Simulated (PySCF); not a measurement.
Gas-phase reaction: C₄H₈ (trans-2-butene) + 2 CH₄ = 2 C₃H₈

Energies from PySCF, thermal terms from the rigid-rotor harmonic-oscillator model, ideal gas at 1 bar. The comparison is the NASA 1993 polynomial table, which mixes measured and estimated data. † marks an energy on the PBE0/def2-TZVP geometry and frequencies; other levels use their own. 6-31G* has spherical d functions here. All species are closed-shell singlets. B3LYP is the form with VWN-RPA correlation. The harmonic model lacks anharmonicity and excited electronic states, which grow with temperature; levels with a mode under 35 cm⁻¹ are left out. Internal rotation in C₄H₈ (trans-2-butene), C₃H₈ is treated as a harmonic vibration of one conformer, which makes the entropy rough. The table's entry may be an old estimate for C₄H₈ (trans-2-butene) (not checked at source).

ΔH° and ΔS° at 298 K: table -49 kJ, -128 J/K; B3LYP/6-31G* -50 kJ, -128 J/K; HF/def2-TZVP† -37 kJ, -127 J/K; PBE/def2-SVP -61 kJ, -129 J/K.

Q: With the heat capacities included, give log10 K at 800, 1000, 1400, 1600, 2500 K for each.

A: 
| T (K) | table | B3LYP/6-31G* | HF/def2-TZVP† | PBE/def2-SVP |
|---|---|---|---|---|
| 800 | -3.5 | -3.5 | -4.3 | -2.8 |
| 1000 | -4.1 | -4.2 | -4.8 | -3.6 |
| 1400 | -4.8 | -4.8 | -5.3 | -4.5 |
| 1600 | -5.0 | -5.0 | -5.4 | -4.7 |
| 2500 | -5.5 | -5.4 | -5.7 | -5.2 |
Ten kJ in ΔG° is worth 0.65 decades in K at 800 K and 0.21 at 2500 K. Holding ΔH° and ΔS° at their 298 K values would give -5.7 (table), -5.6 (B3LYP/6-31G*), -5.9 (HF/def2-TZVP†) at 2500 K.
